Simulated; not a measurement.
We look at the energy of one form of GeS over another. The value is E(A) − E(B), in meV per atom.

A: GeS (zinc blende, F-43m), 2 atoms in the cell; this is a cell whose start was taken from, or built on, an entry of a structure database, and that this text hasn't matched to a measured one; metallic (partly filled levels) with PBE, k-point mesh 12×12×12 on the run's own vectors.
```
CELL_PARAMETERS angstrom
      0.00000     3.02447     3.02447
      3.02447     0.00000     3.02447
      3.02447     3.02447     0.00000
ATOMIC_POSITIONS crystal
  Ge 0.00000 0.00000 0.00000
  S  0.25000 0.25000 0.25000
```

B: GeS (Pnma), 8 atoms in the cell, k-point mesh 10×8×4 on the run's own vectors.
```
GeS
1.0
    0.00000     3.68024     0.00000
    0.00000     0.00000     4.35881
   10.65332     0.00000     0.00000
Ge S
4 4
Cartesian
  9.32845   0.92006   1.58767
  1.32487   2.76018   2.77114
  6.65153   2.76018   3.76708
  4.00179   0.92006   0.59174
  6.93089   0.92006   2.15586
  3.72243   2.76018   2.20296
  9.04909   2.76018  -0.02355
  1.60423   0.92006   4.38236
```

All numbers come from an electronic-structure code, plane waves with PAW, its PAW set soft_1, cutoff 420 eV. The structures are at rest with PBE+D3(BJ); other levels are single points on them. HSE06 runs on coarser k-point meshes, mended by the PBE difference between the two meshes. Neutral cells; Fermi-Dirac smearing of at most 0.05 eV in the solids, energies taken to zero width. The lattices are those relaxed with PBE+D3(BJ), so at other levels the solids can be strained. A dispersion term (D3(BJ), or D4 for r2SCAN) was computed beside these levels and is taken off wherever the name lacks it. Space groups of crystals are read within 0.01 Å. No zero-point or thermal terms. The structures are the rest points that the relaxations reached, not proven lowest. The state moves with the level: A is free of partly filled levels with HSE06 but metallic or partly filled with PBE. No phonons were computed, so the higher form may be unstable once its symmetry is let go.

Task: Give the value at the level HSE06.

Result: 405 meV/atom for A less B, so GeS (Pnma) (B) lies lower.
